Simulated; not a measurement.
Stretching the C2–F1 bond in CHF3 (SMILES FC(F)F) (multiplicity 1 held, fragments rigid). Energies count from the point at 1.340 Å.
Geometry at that point (charge 0, multiplicity 1):
```xyz
5

F      1.11385    -0.58534    -0.10254
C      0.00642     0.02741     0.33827
F     -1.05857    -0.68586    -0.05316
F     -0.06256     1.24010    -0.22813
H      0.02705     0.11545     1.42478
```

R- and RO- levels are restricted; in cc, def2 and unpolarised 6-31G sets they are followed outwards from rest. U- levels take the lowest unrestricted solution at each point, which mixes spins at long bonds. Levels need not reach the same state.

Correlated levels freeze the cores.

The values were computed with an electronic-structure code (Gaussian basis) for Hartree–Fock, density functionals and correlated methods. Values without a source in brackets are computed.

Energies in kcal/mol.

| R (Å) | R-HF/cc-pVDZ | U-HF/cc-pVDZ | U-MP2/cc-pVDZ | U-CCSD/cc-pVDZ | R-CCSD(T)/cc-pVDZ |
|---|---|---|---|---|---|
| 1.072 | 55.3 | 55.3 | 63.6 | 63.3 | 64.1 |
| 1.206 | 7.4 | 7.4 | 11.5 | 11.2 | 11.7 |
| 1.340 | 0.0 | 0.0 | 0.0 | 0.0 | 0.0 |
| 1.474 | 10.9 | 10.9 | 6.6 | 7.1 | 6.5 |
| 1.608 | 29.3 | 29.3 | 20.9 | 21.9 | 20.5 |
| 1.809 | 60.6 | 60.3 | 53.3 | 48.2 | 45.2 |
| 2.010 | 90.4 | 76.7 | 97.3 | 73.9 | 68.3 |
| 2.345 | 132.3 | 84.1 | 119.6 | 104.4 | 96.3 |
| 2.680 | 165.1 | 85.9 | 125.5 | 115.8 | 106.8 |
| 3.083 | 195.2 | 86.6 | 127.7 | 119.2 | 91.9 |
| 3.619 | 222.3 | 86.8 | 128.5 | 120.2 | 46.8 |
| 4.289 | 241.1 | 86.9 | 128.7 | 120.4 | 10.9 |

Doubts at one or more of the structures used: a restricted determinant that unrestricted orbitals would lower (R-HF/cc-pVDZ, R-CCSD(T)/cc-pVDZ); a spin-contaminated determinant (U-HF/cc-pVDZ, U-MP2/cc-pVDZ, U-CCSD/cc-pVDZ); T1 above 0.05 (U-CCSD/cc-pVDZ, R-CCSD(T)/cc-pVDZ); other coupled-cluster roots lie near (R-CCSD(T)/cc-pVDZ).

The program is a code for electronic structure.
